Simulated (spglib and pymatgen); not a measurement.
YbAl₂Ni: one structure

```yaml
crystal:
  lattice:
    - [2.05093, -4.90589, 0.00000]
    - [2.05093, 4.90589, 0.00000]
    - [0.00000, 0.00000, 7.13616]
  atoms:
    - { symbol: Yb, position: [0.44649, 0.55351, 0.25000] }
    - { symbol: Yb, position: [0.55351, 0.44649, 0.75000] }
    - { symbol: Al, position: [0.83686, 0.16314, 0.94300] }
    - { symbol: Al, position: [0.16314, 0.83686, 0.05700] }
    - { symbol: Al, position: [0.16314, 0.83686, 0.44300] }
    - { symbol: Al, position: [0.83686, 0.16314, 0.55700] }
    - { symbol: Ni, position: [0.71995, 0.28005, 0.25000] }
    - { symbol: Ni, position: [0.28005, 0.71995, 0.75000] }
```

**Question.** Convert this structure to an XYZ file.

**Answer.** 
```xyz
8
Lattice="2.0509 -4.9059 0.0000 2.0509 4.9059 0.0000 0.0000 0.0000 7.1362" Properties=species:S:1:pos:R:3 pbc="T T T"
Yb     2.0509     0.5250     1.7840
Yb     2.0509    -0.5250     5.3521
Al     2.0509    -3.3052     6.7294
Al     2.0509     3.3052     0.4068
Al     2.0509     3.3052     3.1613
Al     2.0509    -3.3052     3.9748
Ni     2.0509    -2.1581     1.7840
Ni     2.0509     2.1581     5.3521
```

The structure is the DFT-relaxed one (GGA, GGA+U or r2SCAN) of Materials Project entry mp-12782. (spglib and pymatgen; tolerance 0.01 Å.)
